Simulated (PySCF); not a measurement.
Nuclear repulsion and electron count by hand

System: F3Si, charge +1, singlet, at a GFN2-xTB geometry (a state made from the parent by changing its charge). Level: DF-PBE0/6-311++G** (PySCF). Sums are taken with unrounded values, so a last digit can differ.

Coordinates (Å):

```
atom         x         y         z
----  --------  --------  --------
F1     1.53104  -0.00016   0.06327
Si2    0.00000   0.00000   0.00000
F3    -0.76719   1.32641   0.01220
F4    -0.76385  -1.32625  -0.07547
```

Task: Work out the nuclear repulsion energy and the numbers of alpha and beta electrons.

Result: In atomic units each pair adds Z_i Z_j / r_ij, with r in bohr (1 bohr = 0.529177 Å).
| pair | r (Å) | r (bohr) | Z_i Z_j | term (Eh) |
|---|---|---|---|---|
| F1-Si2 | 1.5324 | 2.8957 | 126 | 43.5124 |
| F1-F3 | 2.6541 | 5.0155 | 81 | 16.1498 |
| F1-F4 | 2.6541 | 5.0155 | 81 | 16.1498 |
| Si2-F3 | 1.5324 | 2.8957 | 126 | 43.5124 |
| Si2-F4 | 1.5324 | 2.8957 | 126 | 43.5124 |
| F3-F4 | 2.6541 | 5.0155 | 81 | 16.1498 |
The sum is 178.9866 Eh; PySCF gives 178.9866 Eh. The atomic numbers add up to 41, so at charge +1 there are 40 electrons; multiplicity 1 means 0 unpaired, so 20 alpha and 20 beta.
